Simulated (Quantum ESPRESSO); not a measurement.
Quadrupole interaction in Rb2NaYBr6 (changed cell)

```yaml
crystal:
  lattice:
    - [0.00000, 5.65164, 5.82290]
    - [5.65164, 0.00000, 5.82290]
    - [5.65164, 5.65164, 0.00000]
  atoms:
    - { symbol: Rb, position: [0.75000, 0.75000, 0.75000] }
    - { symbol: Rb, position: [0.25000, 0.25000, 0.25000] }
    - { symbol: Na, position: [0.50000, 0.50000, 0.50000] }
    - { symbol: Y, position: [0.00000, 0.00000, 0.00000] }
    - { symbol: Br, position: [0.75448, 0.24552, 0.24552] }
    - { symbol: Br, position: [0.24552, 0.75448, 0.75448] }
    - { symbol: Br, position: [0.24552, 0.75448, 0.24552] }
    - { symbol: Br, position: [0.75448, 0.24552, 0.75448] }
    - { symbol: Br, position: [0.24106, 0.24106, 0.75894] }
    - { symbol: Br, position: [0.75894, 0.75894, 0.24106] }
```
The cell was made here from a computed Materials Project entry: strained by +2 % along the cube axis and by -1 % across it, atoms relaxed (PBE without dispersion, pw.x of a modified build of Quantum ESPRESSO, symmetry kept). The parent is Rb2NaYBr6 in Fm-3m; whether this form has been observed was not checked. Stability against distortions was not tested. The run has no spin polarisation.

Principal values are ordered |Vxx| ≤ |Vyy| ≤ |Vzz|, η = (Vxx − Vyy)/Vzz, and C_Q = eQVzz/h is given by its size. Cores are frozen. Against all-electron runs on small test molecules, this scheme's |Vzz| missed by −5 % on Br. Na, Y had no test against all-electron runs. The structure is static (0 K, no zero-point motion).

Quadrupole moments taken as inputs (sizes, barn, from the tables of PySCF and pymatgen): ⁸⁵Rb 0.276, ²³Na 0.104, ⁷⁹Br 0.313.

Problem. What do the calculations give at each independent site (field gradients by PBE PAW (JTH datasets; density from pw.x of Quantum ESPRESSO, gradients reconstructed from it by a script), 30 Ha, k-mesh 4×4×4 through Γ)?

Solution. 
```
site                    site symmetry  Vzz (a.u.)   η_Q       ∣C_Q∣ (MHz)
----------------------  -------------  ----------  ----  ----------------
Rb (atoms 1, 2)                  -4m2  under 0.02     –  under 1.3 (⁸⁵Rb)
Na (atom 3)                     4/mmm       0.036  0.00       0.88 (²³Na)
Y (atom 4)                      4/mmm       0.103  0.00                 –
Br1 (atoms 5, 6, 7, 8)            m2m       0.927  0.11       68.2 (⁷⁹Br)
Br2 (atoms 9, 10)                 4mm       0.953  0.00       70.1 (⁷⁹Br)
```
